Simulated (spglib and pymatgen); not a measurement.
A powder of SmSbTe is tetragonal.

Simulated powder pattern, Cu Kα, λ = 1.54184 Å (kinematic, ideal powder, no thermal factors, no anomalous dispersion; the 18 strongest lines at most, above 1 %, up to 2θ = 90°):

```tsv
2θ (°)	I/Imax (%)
22.66	14
27.96	14
28.19	44
29.31	24
30.81	100
34.99	92
35.18	64
41.92	62
51.29	33
52.66	15
55.84	34
60.78	20
62.52	14
68.32	14
69.48	13
69.70	19
72.10	22
78.14	15
```

Question: What lattice and cell parameters give these lines?

Answer: Centring P, a = 4.3100 Å, b = 4.3100 Å, c = 9.4962 Å, α = 90.00°, β = 90.00°, γ = 90.00°. Lines: 22.66° (101), 27.96° (102), 28.19° (003), 29.31° (110), 30.81° (111), 34.99° (112), 35.18° (103), 41.92° (200), 51.29° (203), 52.66° (105), 55.84° (213), 60.78° (220), 62.52° (106), 68.32° (223), 69.48° (215), 69.70° (311), 72.10° (312), 78.14° (216). The structure behind the pattern has space group P4/nmm, origin choice 1 (No. 129); the lines alone need not fix it.

Structure: Materials Project mp-1019138, relaxed with DFT. Analysis: spglib and pymatgen, 0.01 Å.
